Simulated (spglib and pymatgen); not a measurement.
```
Sr2CaWO6
1.0
    0.00000     4.18760     4.18760
    4.18760     0.00000     4.18760
    4.18760     4.18760     0.00000
Sr Ca W O
2 1 1 6
Direct
  0.75000   0.75000   0.75000
  0.25000   0.25000   0.25000
  0.50000   0.50000   0.50000
  0.00000   0.00000   0.00000
  0.76771   0.76771   0.23229
  0.23229   0.23229   0.76771
  0.23229   0.76771   0.76771
  0.76771   0.23229   0.23229
  0.76771   0.23229   0.76771
  0.23229   0.76771   0.23229
```

Question: Give the reciprocal lattice vectors (with 2π) and the volume of the Brillouin zone.

Answer: rows in 1/Å:
```
-0.7502   0.7502   0.7502
 0.7502  -0.7502   0.7502
 0.7502   0.7502  -0.7502
```

Zone volume 1.689 Å⁻³.

Question: How many irreducible k-points remain of a Γ-centred 9×9×9 mesh, with time reversal?

Answer: 35 of 729.

Question: Give a standard band path and its points in this reciprocal basis.

Answer: One answer among several that fit: the path of Hinuma et al. (seekpath, lattice type cF2): Γ–X, X–U, K–Γ, Γ–L, L–W, W–X.

```json
[
 {"point": "Γ", "k1": "0.0000", "k2": "0.0000", "k3": "0.0000"},
 {"point": "X", "k1": "0.5000", "k2": "0.0000", "k3": "0.5000"},
 {"point": "U", "k1": "0.6250", "k2": "0.2500", "k3": "0.6250"},
 {"point": "K", "k1": "0.3750", "k2": "0.3750", "k3": "0.7500"},
 {"point": "L", "k1": "0.5000", "k2": "0.5000", "k3": "0.5000"},
 {"point": "W", "k1": "0.5000", "k2": "0.2500", "k3": "0.7500"}
]
```

Structure: Materials Project mp-18981, relaxed with DFT. By spglib and pymatgen, symprec 0.01 Å.
